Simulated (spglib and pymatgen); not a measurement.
```cif
data_Ag4Cs4P4Se12
_chemical_formula_sum 'Cs4 Ag4 P4 Se12'
_space_group_name_H-M_alt 'P21/c'
_space_group_IT_number 14
_space_group_name_Hall '-P 2ybc'
_cell_length_a 6.96519
_cell_length_b 12.74327
_cell_length_c 10.56678
_cell_angle_alpha 90.000
_cell_angle_beta 123.987
_cell_angle_gamma 90.000
loop_
_space_group_symop_operation_xyz
  'x, y, z'
  '-x, -y, -z'
  '-x, y+1/2, -z+1/2'
  'x, -y+1/2, z+1/2'
loop_
_atom_site_label
_atom_site_type_symbol
_atom_site_symmetry_multiplicity
_atom_site_Wyckoff_symbol
_atom_site_fract_x
_atom_site_fract_y
_atom_site_fract_z
_atom_site_occupancy
Cs1 Cs 4 e 0.26353 0.66877 0.01535 1
Ag1 Ag 4 e 0.31776 0.44105 0.36152 1
P1 P 4 e 0.14991 0.03989 0.11226 1
Se1 Se 4 e 0.25892 0.17780 0.04105 1
Se2 Se 4 e 0.00734 0.08882 0.24350 1
Se3 Se 4 e 0.57288 0.42040 0.25495 1
```

Task: Compute the powder pattern for neutron radiation (λ = 1.5401 Å).

Result: Simulated powder pattern, neutron, λ = 1.5401 Å (kinematic, ideal powder, no thermal factors, coherent scattering alone; the 30 strongest lines at most, above 1 %, up to 2θ = 90°):

```tsv
2θ (°)	d (Å)	I/Imax (%)	hkl
12.25	7.220	38	(011)
13.88	6.372	16	(020)
24.63	3.610	29	(022)
25.74	3.457	16	(-2 0 2)
26.67	3.338	100	(121)
28.98	3.078	26	(-1 2 3)
29.70	3.005	17	(-2 1 3)
30.87	2.893	44	(-1 4 1)
37.72	2.382	16	(-2 2 4)
38.38	2.343	12	(-2 4 2)
44.44	2.036	10	(-3 2 1)
44.79	2.021	11	(-3 3 2)
46.28	1.960	22	(202)
47.52	1.911	31	(062)
48.71	1.867	32	(-3 4 3)+(161)
48.88	1.861	17	(-3 2 5)
50.95	1.790	22	(143)
51.97	1.758	14	(-2 0 6)
53.50	1.711	17	(260)
53.67	1.706	16	(-1 4 5)
56.13	1.637	17	(-2 6 4)
56.65	1.623	9.0	(-4 2 2)
57.82	1.593	9.3	(080)
59.48	1.552	14	(-1 8 1)
68.80	1.363	11	(-1 2 7)
71.58	1.317	9.8	(-4 6 2)
78.90	1.212	11	(1 10 1)
80.00	1.198	9.6	(-1 10 3)
82.07	1.173	9.2	(264)
83.70	1.154	9.6	(-5 4 1)+(-2 7 7)
```

Structure: Materials Project mp-865980, relaxed with DFT. Worked out with spglib and pymatgen to 0.01 Å.
